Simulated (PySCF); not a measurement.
Gas-phase reaction: Ga2H6 → 2 GaH + 2 H2

Computed with PySCF and rigid-rotor harmonic-oscillator thermochemistry at 1 bar. † marks an energy on the PBE0/def2-TZVP geometry and frequencies. CCSD(T) freezes the core. All species are closed-shell singlets. B3LYP is the form with VWN-RPA correlation. Ga: all electrons, no relativistic terms. Ga2H6, GaH: computed as isolated molecules; such fragments, hydroxides, amides, oligomers or adducts are transient or little studied in the gas. CCSD(T) isn't extrapolated to the basis-set limit; its ΔH°(298 K) is 266.6 kJ in def2-SVP and 283.7 kJ in def2-TZVPP. The harmonic model lacks anharmonicity and excited electronic states, which grow with temperature; levels with a mode under 35 cm⁻¹ are left out.

ΔH° and ΔS° at 298 K: B3LYP/def2-TZVP† 208 kJ, 363 J/K; CCSD(T)/def2-SVP† 267 kJ, 363 J/K; HF/def2-TZVP† 213 kJ, 363 J/K; PBE0/def2-QZVP† 280 kJ, 363 J/K.

Q: With the heat capacities included, give log10 K (1 bar) at 500, 600, 800, 1400, 1800 K from B3LYP/def2-TZVP†, CCSD(T)/def2-SVP†, HF/def2-TZVP†, PBE0/def2-QZVP†.

A: 
```
T (K)  B3LYP/def2-TZVP†  CCSD(T)/def2-SVP†  HF/def2-TZVP†  PBE0/def2-QZVP†
-----  ----------------  -----------------  -------------  ---------------
500                -2.7               -8.7           -3.2            -10.1
600                 1.0               -4.0            0.6             -5.2
800                 5.6                1.8            5.3              1.0
1400               11.4                9.2           11.2              8.7
1800               12.9               11.2           12.8             10.8
```
